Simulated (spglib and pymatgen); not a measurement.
Simulated powder pattern, Cu Kα, λ = 1.54184 Å (kinematic, ideal powder, no thermal factors, no anomalous dispersion; the 14 strongest lines at most, above 1 %, up to 2θ = 90°):

```csv
2θ (°),I/Imax (%)
18.28,36
18.47,36
24.22,27
26.52,100
26.91,13
27.86,30
28.11,65
34.52,14
39.42,15
44.55,15
48.15,15
54.61,15
57.55,12
58.12,11
```

Pick the candidate that matches the pattern.
(A) BaTi(PO4)2, C2/m (No. 12), a = 8.3081 Å, b = 5.2567 Å, c = 7.8412 Å, α = γ = 90.00°, β = 94.13°
(B) PWO4F, P-1 (No. 2), a = 5.3816 Å, b = 5.3851 Å, c = 7.7260 Å, α = 106.32°, β = 109.04°, γ = 94.98°
(C) TiPO4F, C2/c (No. 15), a = 7.3520 Å, b = 7.3494 Å, c = 7.4265 Å, α = γ = 90.00°, β = 118.47°

C, TiPO4F, C2/c (No. 15), a = 7.3520 Å, b = 7.3494 Å, c = 7.4265 Å, α = γ = 90.00°, β = 118.47°

Other candidates: BaTi(PO4)2, DFT-relaxed, Materials Project mp-1214296; PWO4F, DFT-relaxed, Materials Project mp-25432.

Structure: Materials Project mp-1541018, relaxed with DFT. Analysis: spglib and pymatgen, 0.01 Å.
